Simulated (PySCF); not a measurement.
C2H7BeN, singlet, geometry from GFN2-xTB (such geometries of metal compounds can be far from the true shape); PySCF with CAMB3LYP/6-31G*, polarisability.

Input for PySCF:
```python
from pyscf import gto, scf, dft
from pyscf.prop import polarizability

mol = gto.Mole()
mol.atom = '''
    Be   -1.738000    0.157566   -0.160686
    H    -2.996471    0.271659   -0.277037
    N    -0.237757    0.021555   -0.021982
    C     0.634700    1.058182    0.469064
    C     0.510366   -1.161993   -0.363197
    H     1.174468    0.729091    1.367928
    H     1.382550    1.337483   -0.286131
    H     0.050650    1.941197    0.720378
    H     1.254486   -0.949299   -1.143360
    H     1.046404   -1.557691    0.510698
    H    -0.166184   -1.930722   -0.731060
'''
mol.basis = '6-31g*'
mol.charge = 0
mol.spin = 0
mol.verbose = 3
mol.build()

mf = dft.RKS(mol)
mf.xc = 'camb3lyp'
mf.kernel()
alpha = mf.Polarizability().polarizability()[2, 2]
print('alpha_zz =', alpha)
```

Output, abridged:

```
site-packages/pyscf/prop/efg/rhf.py:45: UserWarning: Module EFG is under testing
  warnings.warn('Module EFG is under testing')
site-packages/pyscf/prop/efg/dhf.py:30: UserWarning: Module EFG is under testing
  warnings.warn('Module EFG is under testing')
site-packages/pyscf/prop/zfs/uhf.py:40: UserWarning: Module ZFS is under testing
  warnings.warn('Module ZFS is under testing')
site-packages/pyscf/prop/gtensor/uhf.py:43: UserWarning: Module g-tensor is under testing
  warnings.warn('Module g-tensor is under testing')
site-packages/pyscf/prop/gtensor/uks.py:41: UserWarning: Module g-tensor is under testing
  warnings.warn('Module g-tensor is under testing')
site-packages/pyscf/prop/hfc/uks.py:35: UserWarning: Module HFC is under testing
  warnings.warn('Module HFC is under testing')
site-packages/pyscf/prop/magnetizability/rhf.py:39: UserWarning: Module magnetizability is under testing
  warnings.warn('Module magnetizability is under testing')
site-packages/pyscf/prop/magnetizability/uhf.py:37: UserWarning: Module magnetizability is under testing
  warnings.warn('Module magnetizability is under testing')
site-packages/pyscf/prop/magnetizability/rks.py:37: UserWarning: Module magnetizability is under testing
  warnings.warn('Module magnetizability is under testing')
site-packages/pyscf/prop/magnetizability/uks.py:39: UserWarning: Module magnetizability is under testing
  warnings.warn('Module magnetizability is under testing')
site-packages/pyscf/prop/polarizability/uhf.py:34: UserWarning: Module polarizability is under testing
  warnings.warn('Module polarizability is under testing')
site-packages/pyscf/prop/polarizability/rks.py:29: UserWarning: Module polarizability is under testing
  warnings.warn('Module polarizability is under testing')
site-packages/pyscf/prop/polarizability/uks.py:29: UserWarning: Module polarizability is under testing
  warnings.warn('Module polarizability is under testing')
converged SCF energy = -149.833418810454
alpha_zz = 36.228756346580134
```
